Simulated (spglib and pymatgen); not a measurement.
Tl2NiF4 structure problem

Tl2NiF4: tetragonal, a = 4.0517 Å, b = 4.0517 Å, c = 13.8867 Å, α = 90.00°, β = 90.00°, γ = 90.00°.

### Question
Compute d for (-1 2 3) and (-1 -2 3) and their interplanar angle.

### Answer
d(-1 2 3) = 1.687 Å, d(-1 -2 3) = 1.687 Å, angle between normals 112.8°; both lie in the zone [301].

### Question
Compute d for (3 -1 2) and (310) and their interplanar angle.

### Answer
d(3 -1 2) = 1.260 Å, d(310) = 1.281 Å, angle between normals 38.1°; both lie in the zone [-1 3 3].

### Question
Compute d for (-1 3 -2) and (-1 -2 3) and their interplanar angle.

### Answer
d(-1 3 -2) = 1.260 Å, d(-1 -2 3) = 1.687 Å, angle between normals 135.5°; both lie in the zone [111].

The structure is the DFT-relaxed one (GGA, GGA+U or r2SCAN) of Materials Project entry mp-1206532. Analysis: spglib and pymatgen, 0.01 Å.
